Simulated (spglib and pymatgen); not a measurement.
## Cs$_{3}$MgH$_{5}$ in I4/mcm

Space group I4/mcm (No. 140); a = b = 8.3201 Å, c = 12.7984 Å, α = β = γ = 90.00°

```
atom  site  symmetry       x       y       z
----  ----  --------  ------  ------  ------
Cs      8h      m.2m  0.1786  0.3214  0.0000
Cs      4a       422  0.0000  0.0000  0.2500
Mg      4b      -42m  0.0000  0.5000  0.2500
H      16l       ..m  0.3745  0.1255  0.1628
H       4c     4/m..  0.0000  0.0000  0.0000
```

### Question
Decompose the zone-centre vibrations into irreducible representations and say which are IR or Raman active.

### Answer
Point group 4/mmm, 18 atoms in the primitive cell, 54 modes. Γ = 3A1g + 3A2g + 2B1g + 4B2g + 6Eg + 2A1u + 6A2u + 3B1u + B2u + 9Eu. Acoustic: A2u + Eu. IR active: 5A2u + 8Eu. Raman active: 3A1g + 2B1g + 4B2g + 6Eg. Silent: 3A2g + 2A1u + 3B1u + B2u. (Labels as in phonopy's character tables, standard setting.)

### Question
State what symmetry allows for the dielectric, piezoelectric and elastic tensors.

### Answer
```
Property                                                                               Result
------------------------  -------------------------------------------------------------------
Point group                                                                             4/mmm
Centre of inversion                                                                       yes
Chiral (Sohncke) group                                                                     no
Spontaneous polarisation                                                            forbidden
Dielectric tensor                                       2 independent; non-zero ε11, ε22, ε33
Piezoelectric tensor                                                                 all zero
Elastic tensor            6 independent; non-zero C11, C12, C13, C22, C23, C33, C44, C55, C66
```

(Cartesian frame: a along x, b in the xy plane; Voigt indices.)

Coordinates from mp-643895 of the Materials Project (computed, not measured). Analysis: spglib and pymatgen, 0.01 Å.
